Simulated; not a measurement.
## Convergence study of the k-point mesh for TiO2 (Cmm2, 6 atoms in the cell)

```xyz
6
Lattice="4.5762 0.0000 0.0000 0.0000 4.5762 0.0000 0.0000 0.0000 2.9511" Properties=species:S:1:pos:R:3 pbc="T T T"
Ti     0.0000     0.0000     0.0500
Ti     2.2881     2.2881     1.4756
O      1.3958     1.3958     0.0000
O      3.6839     0.8924     1.4756
O      0.8924     3.6839     1.4756
O      3.1805     3.1805     0.0000
```

Computed with PBE, PAW files (plane waves).

Base settings: basis.ecutwfc = 420 eV; kpoints.mp_grid.grid = 6 6 8; hamiltonian.xc = pbe; hamiltonian.pseudopotentials = {kind: paw} (the program's default PAW files); scf.occupations.method = fermi_dirac; scf.occupations.width = 0.05 eV.

The second cell is the first with its lattice scaled by 0.98.

Only quantities that move along the ladder and can be compared are tabulated.

The count of work is k-points × plane waves × bands × iterations; it is no time. Core times come from one kind of shared machine, to one figure; runs under 30 s give none.

The starting cell has typed, rounded lattice constants, without a prior relaxation at this level. Its lattice was rescaled by up to half a per cent. One atom was moved a little off its site on purpose. In the base run, with a pressure of about 8 GPa the cell is away from its equilibrium volume at this level. The program's pressure includes its estimate of the finite-basis (Pulay) stress.

```tsv
kpoints.mp_grid.grid	free energy less the last step's (meV/atom)	energy of the compressed cell less the first (meV/atom)	pressure (GPa)	largest difference of a force vector from the last step's (eV/Å)	count of work / last	core time / last (rough)
1 1 2	177.47	70.90	10.09	0.952	0.0024	–
2 2 2	82.74	68.12	9.37	0.344	0.0071	–
2 2 3	14.36	62.92	8.09	0.108	0.0063	–
3 3 4	2.18	62.16	7.92	0.015	0.013	–
3 3 5	0.70	62.07	7.88	0.010	0.013	–
4 4 5	0.34	61.98	7.88	0.003	0.022	–
4 4 6	0.12	62.03	7.87	0.002	0.030	–
5 5 7	0.02	61.97	7.87	0.000	0.038	–
5 5 8	0.02	61.94	7.87	0.000	0.047	–
6 6 8	0.01	61.94	7.87	0.000	0.068	–
6 6 9	0.01	61.95	7.87	0.000	0.068	–
6 6 10	0.01	61.94	7.87	0.000	0.082	–
7 7 11	0.00	61.95	7.87	0.000	0.10	–
8 8 12	0.00	61.95	7.87	0.000	0.15	–
9 9 13	0.00	61.95	7.87	0.000	0.18	–
9 9 14	0.00	61.94	7.87	0.000	0.21	–
10 10 16	0.00	61.95	7.87	0.000	0.29	–
12 12 18	0.00	61.95	7.87	0.000	0.45	0.4
13 13 20	0.00	61.95	7.87	0.000	0.57	0.6
14 14 22	0.00	61.95	7.87	0.000	0.72	0.7
16 16 24	0.00	61.95	7.87	0.000	1.0	1
```

Coarsest kpoints.mp_grid.grid that holds the forces within 0.005 eV/Å of the last step, with all finer ones: 4 4 5, at 0.022 of the last step's count of work; the step before is off by 0.010 eV/Å.

Coarsest kpoints.mp_grid.grid that holds the pressure within 0.2 GPa of the last step, with all finer ones: 3 3 4, at 0.013 of the last step's count of work; the step before is off by 0.22 GPa.

Coarsest kpoints.mp_grid.grid that holds the free energy within 5 meV/atom of the last step, with all finer ones: 3 3 4, at 0.013 of the last step's count of work; the step before is off by 14 meV/atom.

The energy difference between the two cells stays within 1 meV/atom of the last step's from 2 2 3 on, the total only from 3 3 5 on: much of the error is common to both cells and cancels.

Keys are those of the program.
